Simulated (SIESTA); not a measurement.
Worked example: self-consistent single point of a (111) slab of Li2O (cut from a parent of space group no. 225; 12 atoms in the cell) in SIESTA.

Computed with LDA PW92, numerical atomic orbitals DZP, PseudoDojo LDA standard norm-conserving potentials (rewritten from UPF to PSML) in SIESTA.

The change in words: vacuum of 8 angstrom (first run: 14 Å); Slab.DipoleCorrection: default → vacuum. Reference geometry:
```xyz
12
Lattice="3.2505 0.0000 0.0000 1.6253 2.8150 0.0000 0.0000 0.0000 23.2890" Properties=species:S:1:pos:R:3 pbc="T T T"
Li     1.6252     0.9383     7.0000
Li     0.0000     0.0000     8.3270
Li     3.2505     1.8767     9.6540
Li     1.6252     0.9383    10.9810
Li     3.2505     0.0000    12.3080
Li     3.2505     1.8767    13.6350
Li     1.6252     0.9383    14.9620
Li     0.0000     0.0000    16.2890
O      3.2505     1.8767     7.6635
O      3.2505     0.0000    10.3175
O      1.6252     0.9383    12.9715
O      3.2505     1.8767    15.6255
```

Reference input (self-consistent single point, DFT, LDA PW92, numerical atomic orbitals DZP, PseudoDojo LDA standard norm-conserving potentials (rewritten from UPF to PSML)): XC.functional = LDA; XC.authors = PW92; potentials = PseudoDojo LDA standard; PAO.BasisSize = DZP; PAO.EnergyShift = 0.01 Ry; MeshCutoff = 350 Ry; kgrid.MonkhorstPack = 4 4 1; OccupationFunction = FD; ElectronicTemperature = 0.02 eV; PAO.Polarization.NonPerturbative = true; MaxSCFIterations = 150; SCF.Mixer.Method = Broyden. This run's input differs from it in these lines:

```diff
@@ -14,3 +14,3 @@
      0.500000154    0.866025493    0.000000000
-     0.000000000    0.000000000    7.164747320
+     0.000000000    0.000000000    5.318877502
 %endblock LatticeVectors
@@ -18,14 +18,14 @@
 %block AtomicCoordinatesAndAtomicSpecies
-     0.499999551    0.288674876    2.153515267  1
-     0.000000000    0.000000000    2.561762569  1
-     1.000000603    0.577350618    2.970002707  1
-     0.499999551    0.288674876    3.378250009  1
-     1.000000000    0.000000000    3.786497311  1
-     1.000000603    0.577350618    4.194744614  1
-     0.499999551    0.288674876    4.602984751  1
-     0.000000000    0.000000000    5.011232054  1
-     1.000000603    0.577350618    2.357638918  2
-     1.000000000    0.000000000    3.174126358  2
-     0.499999551    0.288674876    3.990620962  2
-     1.000000603    0.577350618    4.807108402  2
+     0.499999551    0.288674876    1.230580818  1
+     0.000000000    0.000000000    1.638825941  1
+     1.000000603    0.577350618    2.047065746  1
+     0.499999551    0.288674876    2.455316189  1
+     0.000000000    0.000000000    2.863561313  1
+     1.000000603    0.577350618    3.271811755  1
+     0.499999551    0.288674876    3.680051560  1
+     0.000000000    0.000000000    4.088296684  1
+     1.000000603    0.577350618    1.434703380  2
+     0.000000000    0.000000000    2.251193627  2
+     0.499999551    0.288674876    3.067683875  2
+     1.000000603    0.577350618    3.884174122  2
 %endblock AtomicCoordinatesAndAtomicSpecies
@@ -45,2 +45,3 @@
 ElectronicTemperature        0.02 eV
+Slab.DipoleCorrection        vacuum
```

Output (repeated stretches shortened):

```
        iscf     Eharris(eV)        E_KS(eV)     FreeEng(eV)     dDmax    Ef(eV) dHmax(eV)
   scf:    1    -3308.476705    -3351.212074    -3351.212074  0.764267-11.571705 13.309987
   scf:    2    -3356.357487    -3353.931180    -3353.931180  0.050781-11.066791 10.210145
   scf:    3    -3352.603463    -3356.111253    -3356.111253  0.168089 -7.746152  3.940317
   scf:    4    -3357.356969    -3357.193543    -3357.193543  0.060579 -7.735733  1.415782
   scf:    5    -3356.421092    -3356.986730    -3356.986730  0.149521 -7.146195  2.787669
   [... 7 lines left out ...]
   scf:   13    -3357.270880    -3357.270877    -3357.270877  0.000294 -7.202469  0.001167
   scf:   14    -3357.270878    -3357.270878    -3357.270878  0.000069 -7.202560  0.001062
   scf:   15    -3357.270878    -3357.270878    -3357.270878  0.000026 -7.202708  0.001010
   scf:   16    -3357.270878    -3357.270878    -3357.270878  0.000014 -7.202811  0.000898
SCF Convergence by DM+H criterion
max |DM_out - DM_in|         :     0.0000138740
max |H_out - H_in|      (eV) :     0.0008980936
SCF cycle converged after 16 iterations

Using DM_out to compute the final energy and forces

siesta: E_KS(eV) =            -3357.2709

siesta: E_KS - E_eggbox =     -3357.2709

siesta: Atomic forces (eV/Ang):
     1    0.000009    0.000006    0.335396
     2    0.000003    0.000002    0.030584
     3   -0.000007    0.000001    0.041046
     4    0.000009    0.000005   -0.000752
     5   -0.000003   -0.000002    0.001856
     6   -0.000012   -0.000007   -0.041250
     7    0.000030    0.000017   -0.029803
     8    0.000002    0.000001   -0.335935
     9   -0.000012   -0.000007   -0.031840
    10    0.000000   -0.000000    0.009093
    11    0.000011    0.000006   -0.007928
   [... lines left out ...]
siesta: FreeEng =     -3357.270878
siesta: Cell volume =        158.197922 Ang**3
siesta:         -53.68480066        -42.70853952  kBar
   [... lines left out ...]
     1     0.431722    2.568278  Li
     2     0.273477    2.726523  Li
     3     0.357304    2.642696  Li
     4     0.346264    2.653736  Li
     5     0.346061    2.653939  Li
     6     0.357327    2.642673  Li
     7     0.273624    2.726376  Li
     8     0.431667    2.568333  Li
     9    -0.700163    6.700163  O
    10    -0.708569    6.708569  O
    11    -0.708562    6.708562  O
    12    -0.700152    6.700152  O
 Total     0.000000
```

The run converged in 16 iterations. Against the reference run the free energy hardly moves (within 1 meV/atom), the largest force stays at 0.336 eV/Å and the gap on the mesh goes from 3.159 to 3.089 eV.

The starting cell has typed, rounded lattice constants, without a prior relaxation at this level. The slab is cut from that crystal, and its faces are unrelaxed. Its lattice was rescaled by up to half a per cent. Spin polarisation is off, though cut faces can carry moments; a gap of a slab can lie between surface states. Values carry the incompleteness of an atom-centred basis.

Cost on one core of a shared machine: roughly 80 s.
